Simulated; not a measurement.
Functionals side by side, with their cost (level): AlP (P6_3mc, 4 atoms in the cell)

```
CELL_PARAMETERS angstrom
      3.86348     0.00000     0.00000
     -1.93174     3.34587     0.00000
      0.00000     0.00000     6.34144
ATOMIC_POSITIONS crystal
  Al 0.33333 0.66667 0.00007
  Al 0.66667 0.33333 0.50007
  P  0.33333 0.66667 0.37493
  P  0.66667 0.33333 0.87493
```

Program: an electronic-structure code, default PAW files made with PBE; each row names its functional.

Base settings: basis.ecutwfc = 420 eV; kpoints.mp_grid.grid = 8 8 4; hamiltonian.xc = hse06; hamiltonian.pseudopotentials = {kind: paw} (the program's default PAW files); scf.occupations.method = gaussian; scf.occupations.width = 0.05 eV.

Differences are taken from HSE06, a reference of convenience: it is no measurement, and no ranking of the functionals follows.

Core times come from one kind of shared machine and are given to one figure; runs under 30 s give none.

The starting cell comes from a database of computed structures (which also holds hypothetical and non-ambient phases and stackings), without a prior relaxation at this level.

```tsv
level	gap on the mesh less reference (eV)	core time / reference (rough)
PBEsol	-0.836	–
PBE0	0.681	0.6
HSE06	0.000	1
```

PBEsol ran in under 30 s, against roughly 200 s for HSE06.

Keys are those of the program.
